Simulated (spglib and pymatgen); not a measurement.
```cif
data_Ba4F4Fe4O2Se4
_chemical_formula_sum 'Ba4 Fe4 Se4 O2 F4'
_space_group_name_H-M_alt 'I4/mmm'
_space_group_IT_number 139
_space_group_name_Hall '-I 4 2'
_cell_length_a 4.26578
_cell_length_b 4.26578
_cell_length_c 19.94659
_cell_angle_alpha 90.000
_cell_angle_beta 90.000
_cell_angle_gamma 90.000
loop_
_atom_site_label
_atom_site_type_symbol
_atom_site_symmetry_multiplicity
_atom_site_Wyckoff_symbol
_atom_site_fract_x
_atom_site_fract_y
_atom_site_fract_z
_atom_site_occupancy
Ba1 Ba 4 e 0.00000 0.00000 0.32974 1
Fe1 Fe 4 c 0.00000 0.50000 0.00000 1
Se1 Se 4 e 0.00000 0.00000 0.09044 1
O1 O 2 b 0.00000 0.00000 0.50000 1
F1 F 4 d 0.00000 0.50000 0.25000 1
```

### Question
What layers does a cut along (001) meet, and what is the surface unit cell?

### Answer
Surface mesh 4.266 Å × 4.266 Å, angle 90.0°, area 18.20 Å². The stacking repeats (up to a lateral shift) every 9.973 Å. Layers (atoms within 0.1 Å grouped), per mesh:

```tsv
layer	height (Å)	atoms	gap to next (Å)
1	0.00	Fe2 O	1.80
2	1.80	Se	1.59
3	3.40	Ba	1.59
4	4.99	F2	1.59
5	6.58	Ba	1.59
6	8.17	Se	1.80
```

The structure is the DFT-relaxed one (GGA, GGA+U or r2SCAN) of Materials Project entry mp-549058. By spglib and pymatgen, symprec 0.01 Å.
